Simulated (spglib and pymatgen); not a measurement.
Space group I4/m (No. 87); a = b = 8.965 Å, c = 13.403 Å, α = β = γ = 90.00°

| atom | site | symmetry | x | y | z |
|---|---|---|---|---|---|
| Tl | 16i | 1 | 0.3528 | 0.1464 | 0.1582 |
| Tl | 2a | 4/m.. | 0.0000 | 0.0000 | 0.0000 |
| Bi | 2b | 4/m.. | 0.0000 | 0.0000 | 0.5000 |
| Te | 4e | 4.. | 0.0000 | 0.0000 | 0.2619 |
| Te | 8h | m.. | 0.1763 | 0.3469 | 0.0000 |

Problem. List all atoms of the conventional cell.

Solution. 32 atoms, in fractional coordinates:

```
atom       x       y       z
----  ------  ------  ------
Tl    0.1464  0.6472  0.1582
Tl    0.1464  0.6472  0.8418
Tl    0.1472  0.3536  0.3418
Tl    0.1472  0.3536  0.6582
Tl    0.3528  0.1464  0.1582
Tl    0.3528  0.1464  0.8418
Tl    0.3536  0.8528  0.3418
Tl    0.3536  0.8528  0.6582
Tl    0.6464  0.1472  0.3418
Tl    0.6464  0.1472  0.6582
Tl    0.6472  0.8536  0.1582
Tl    0.6472  0.8536  0.8418
Tl    0.8528  0.6464  0.3418
Tl    0.8528  0.6464  0.6582
Tl    0.8536  0.3528  0.1582
Tl    0.8536  0.3528  0.8418
Tl    0.0000  0.0000  0.0000
Tl    0.5000  0.5000  0.5000
Bi    0.0000  0.0000  0.5000
Bi    0.5000  0.5000  0.0000
Te    0.0000  0.0000  0.2619
Te    0.0000  0.0000  0.7381
Te    0.5000  0.5000  0.2381
Te    0.5000  0.5000  0.7619
Te    0.1531  0.6763  0.5000
Te    0.1763  0.3469  0.0000
Te    0.3237  0.1531  0.5000
Te    0.3469  0.8237  0.0000
Te    0.6531  0.1763  0.0000
Te    0.6763  0.8469  0.5000
Te    0.8237  0.6531  0.0000
Te    0.8469  0.3237  0.5000
```

The structure is the DFT-relaxed one (GGA, GGA+U or r2SCAN) of Materials Project entry mp-34361. (spglib and pymatgen; tolerance 0.01 Å.)
